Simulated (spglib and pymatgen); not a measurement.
# K₂LiTlF₆ in Fm-3m

Space group Fm-3m (No. 225); a = b = c = 8.5295 Å, α = β = γ = 90.00°

```tsv
atom	site	symmetry	x	y	z
K	8c	-43m	0.2500	0.2500	0.2500
Li	4b	m-3m	0.5000	0.5000	0.5000
Tl	4a	m-3m	0.0000	0.0000	0.0000
F	24e	4m.m	0.0000	0.0000	0.2567
```

Question: Generate every atomic position in the conventional cell.

Answer: 40 atoms, in fractional coordinates:

```json
[
 {"atom": "K", "x": "0.2500", "y": "0.2500", "z": "0.2500"},
 {"atom": "K", "x": "0.2500", "y": "0.2500", "z": "0.7500"},
 {"atom": "K", "x": "0.2500", "y": "0.7500", "z": "0.2500"},
 {"atom": "K", "x": "0.2500", "y": "0.7500", "z": "0.7500"},
 {"atom": "K", "x": "0.7500", "y": "0.2500", "z": "0.2500"},
 {"atom": "K", "x": "0.7500", "y": "0.2500", "z": "0.7500"},
 {"atom": "K", "x": "0.7500", "y": "0.7500", "z": "0.2500"},
 {"atom": "K", "x": "0.7500", "y": "0.7500", "z": "0.7500"},
 {"atom": "Li", "x": "0.0000", "y": "0.0000", "z": "0.5000"},
 {"atom": "Li", "x": "0.0000", "y": "0.5000", "z": "0.0000"},
 {"atom": "Li", "x": "0.5000", "y": "0.0000", "z": "0.0000"},
 {"atom": "Li", "x": "0.5000", "y": "0.5000", "z": "0.5000"},
 {"atom": "Tl", "x": "0.0000", "y": "0.0000", "z": "0.0000"},
 {"atom": "Tl", "x": "0.0000", "y": "0.5000", "z": "0.5000"},
 {"atom": "Tl", "x": "0.5000", "y": "0.0000", "z": "0.5000"},
 {"atom": "Tl", "x": "0.5000", "y": "0.5000", "z": "0.0000"},
 {"atom": "F", "x": "0.0000", "y": "0.0000", "z": "0.2567"},
 {"atom": "F", "x": "0.0000", "y": "0.0000", "z": "0.7433"},
 {"atom": "F", "x": "0.0000", "y": "0.2433", "z": "0.5000"},
 {"atom": "F", "x": "0.0000", "y": "0.2567", "z": "0.0000"},
 {"atom": "F", "x": "0.0000", "y": "0.5000", "z": "0.2433"},
 {"atom": "F", "x": "0.0000", "y": "0.5000", "z": "0.7567"},
 {"atom": "F", "x": "0.0000", "y": "0.7433", "z": "0.0000"},
 {"atom": "F", "x": "0.0000", "y": "0.7567", "z": "0.5000"},
 {"atom": "F", "x": "0.2433", "y": "0.0000", "z": "0.5000"},
 {"atom": "F", "x": "0.2433", "y": "0.5000", "z": "0.0000"},
 {"atom": "F", "x": "0.2567", "y": "0.0000", "z": "0.0000"},
 {"atom": "F", "x": "0.2567", "y": "0.5000", "z": "0.5000"},
 {"atom": "F", "x": "0.5000", "y": "0.0000", "z": "0.2433"},
 {"atom": "F", "x": "0.5000", "y": "0.0000", "z": "0.7567"},
 {"atom": "F", "x": "0.5000", "y": "0.2433", "z": "0.0000"},
 {"atom": "F", "x": "0.5000", "y": "0.2567", "z": "0.5000"},
 {"atom": "F", "x": "0.5000", "y": "0.5000", "z": "0.2567"},
 {"atom": "F", "x": "0.5000", "y": "0.5000", "z": "0.7433"},
 {"atom": "F", "x": "0.5000", "y": "0.7433", "z": "0.5000"},
 {"atom": "F", "x": "0.5000", "y": "0.7567", "z": "0.0000"},
 {"atom": "F", "x": "0.7433", "y": "0.0000", "z": "0.0000"},
 {"atom": "F", "x": "0.7433", "y": "0.5000", "z": "0.5000"},
 {"atom": "F", "x": "0.7567", "y": "0.0000", "z": "0.5000"},
 {"atom": "F", "x": "0.7567", "y": "0.5000", "z": "0.0000"}
]
```

Coordinates from mp-1111658 of the Materials Project (computed, not measured). (spglib and pymatgen; tolerance 0.01 Å.)
